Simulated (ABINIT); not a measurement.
```xyz
4
Lattice="3.1726 0.0000 0.0000 -1.5863 2.7476 0.0000 0.0000 0.0000 5.1176" Properties=species:S:1:pos:R:3 pbc="T T T"
Zn     1.5863     0.9159     2.5618
Zn     0.0000     1.8317     0.0030
O      1.5863     0.9159     4.5021
O      0.0000     1.8317     1.9433
```

Method of the run: PBE, PAW (JTH v2.0 PBE PAW) (plane waves; ABINIT 10.0.3).

The set-up and first iterations of an ABINIT log for ZnO (P6_3mc, 4 atoms in the cell):

```
 Symmetries : space group P6_3 m c (#186); Bravais hP (primitive hexag.)

 -outvars: echo values of preprocessed input variables --------
            acell      1.8897261329E+00  1.8897261329E+00  1.8897261329E+00 Bohr
             ecut      3.00000000E+01 Hartree
           enunit           2
              ixc     -101130
         kptrlatt        8    0    0      0    8    0      0    0    5
          kptrlen      4.79627995E+01
            natom           4
            nband          24
            ngfft          30      30      48
          ngfftdg          45      45      72
             nkpt          30
            nstep          60
             nsym          12
           ntypat           2
           occopt           3
        pawecutdg      6.00000000E+01 Hartree
          pawovlp     -1.0000000000E+00
         pawxcdev           0
            rprim      3.1726025415E+00  3.5640000000E-07  0.0000000000E+00
   [... lines left out ...]
           useylm           1
             xred      6.6666666449E-01  3.3333333114E-01  5.0059000000E-01
                       3.3333333115E-01  6.6666666447E-01  5.8999999650E-04
                       6.6666666449E-01  3.3333333114E-01  8.7971999834E-01
                       3.3333333115E-01  6.6666666447E-01  3.7971999834E-01
            znucl       30.00000    8.00000

== DATASET  1 ==================================================================

 Real(R)+Recip(G) space primitive vectors, cartesian coordinates (Bohr,Bohr^-1):
 R(1)=  5.9953499  0.0000007  0.0000000  G(1)=  0.1667959  0.0962997  0.0000000
 R(2)= -2.9976755  5.1921250  0.0000000  G(2)= -0.0000000  0.1925994  0.0000000
 R(3)=  0.0000000  0.0000000  9.6708984  G(3)=  0.0000000  0.0000000  0.1034030
 Unit cell volume ucvol=  3.0104161E+02 bohr^3
 Angles (23,13,12)=  9.00000000E+01  9.00000000E+01  1.20000000E+02 degrees

 Coarse grid specifications (used for wave-functions):

 getcut: wavevector=  0.0000  0.0000  0.0000  ngfft=  30  30  48
         ecut(hartree)=     30.000   => boxcut(ratio)=   2.01302

 Fine grid specifications (used for densities):

 getcut: wavevector=  0.0000  0.0000  0.0000  ngfft=  45  45  72
         ecut(hartree)=     60.000   => boxcut(ratio)=   2.10473

   9.24308564E+02                                ecore*ucvol(ha*bohr**3)

_setup2: Arith. and geom. avg. npw (full set) are    2362.572    2362.555
--- !BeginCycle
solver: {iscf: 17, nstep: 60, nline: 4, wfoptalg: 10, }
tolerances: {toldfe: 1.00E-09, }
...

     iter   Etot(hartree)      deltaE(h)  residm     nres2
 ETOT  1  -159.06477724887    -1.591E+02 1.171E+01 1.400E+01
 ETOT  2  -161.04196566713    -1.977E+00 9.313E-01 5.833E+01
 ETOT  3  -160.99032070142     5.164E-02 3.172E-01 2.656E+01
 ETOT  4  -160.96860544232     2.172E-02 6.013E-02 8.018E+00
 ETOT  5  -160.97666419049    -8.059E-03 1.353E-02 6.779E+00
```

Question: How does the run end?

Answer: The run converged in 30 iterations. Its thresholds were met; that alone does not show that basis and mesh suffice. It ends on: free energy E − TS -4380.28 eV; top of the valence band (on the code's own zero) 7.06 eV; gap on the k-point mesh 0.88 eV; pressure 15.36 GPa; largest force (vector length) 0.001 eV/Å. The log goes on:

```
   [... 21 lines left out ...]
 ETOT 27  -160.97237131030     3.897E-09 3.052E-05 1.056E-06
 ETOT 28  -160.97237131331    -3.008E-09 5.475E-05 2.029E-08
 ETOT 29  -160.97237131333    -1.444E-11 2.791E-05 7.974E-09
 ETOT 30  -160.97237131341    -8.754E-11 3.262E-05 4.919E-08
 At SCF step   30, etot is converged :
  for the second time, diff in etot=  8.754E-11 < toldfe=  1.000E-09

 Cartesian components of stress tensor (hartree/bohr^3)
  sigma(1 1)= -5.22239670E-04  sigma(3 2)=  0.00000000E+00
  sigma(2 2)= -5.22239670E-04  sigma(3 1)=  0.00000000E+00
  sigma(3 3)= -5.22157421E-04  sigma(2 1)= -5.12016548E-15

 ----iterations are completed or convergence reached----

 reduced coordinates (array xred) for    4 atoms
       0.666666664486      0.333333331140      0.500589999997
       0.333333331152      0.666666664474      0.000589999997
       0.666666664486      0.333333331140      0.879719998336
       0.333333331152      0.666666664474      0.379719998336
 cartesian forces (eV/Angstrom) at end:
    1     -0.00000000000000    -0.00000000000000     0.00123165327223
    2     -0.00000000000000     0.00000000000000     0.00123165327223
    3     -0.00000000000000     0.00000000000000    -0.00123165327223
   [... lines left out ...]
 Fermi (or HOMO) energy (hartree) =   0.27582   Average Vxc (hartree)=  -0.38751
 Fermi (or HOMO) energy (eV) =   7.50557   Average Vxc (eV)= -10.54463
   [... lines left out ...]
local_psp           : -1.45952086062928E+02
internal            : -1.60972349363126E+02
'-kT*entropy'       : -8.64940418387379E-14
total_energy        : -1.60972349363126E+02
total_energy_eV     : -4.38028038936605E+03
...

-Cartesian components of stress tensor (GPa)         [Pressure=  1.5364E+01 GPa]
- sigma(1 1)= -1.53648190E+01  sigma(3 2)=  0.00000000E+00
- sigma(2 2)= -1.53648190E+01  sigma(3 1)=  0.00000000E+00
- sigma(3 3)= -1.53623991E+01  sigma(2 1)= -1.50640444E-10

 Calculation completed.
```

For comparison: a first run was changed to give this one (lattice scaled by 0.98), and from it to this one the free energy rises by 44.7 meV/atom, the pressure goes from 4.82 to 15.36 GPa, the largest force hardly changes (0.004 to 0.001 eV/Å) and the gap on the mesh goes from 0.794 to 0.879 eV.

The starting cell comes from a database of computed structures (which also holds hypothetical and non-ambient phases and stackings), without a prior relaxation at this level. For this run, on top of that: lattice scaled by 0.98. With a pressure of about 15 GPa the cell is away from its equilibrium volume at this level.

The run was DFT, PBE, plane waves, PAW (JTH v2.0 PBE PAW). Main settings of its input:

- pseudos: [Zn.GGA_PBE-JTH.xml, O.GGA_PBE-JTH.xml]
- ecut: 30 Ha
- pawecutdg: 60 Ha
- pawxcdev: 0
- occopt: 3
- tsmear: 0.00073499 Ha
- ngkpt: 8 8 5
- nshiftk: 1
- shiftk: 0 0 0
- potentials: JTH v2.0 PBE PAW
- nband: 24
- kptopt: 1
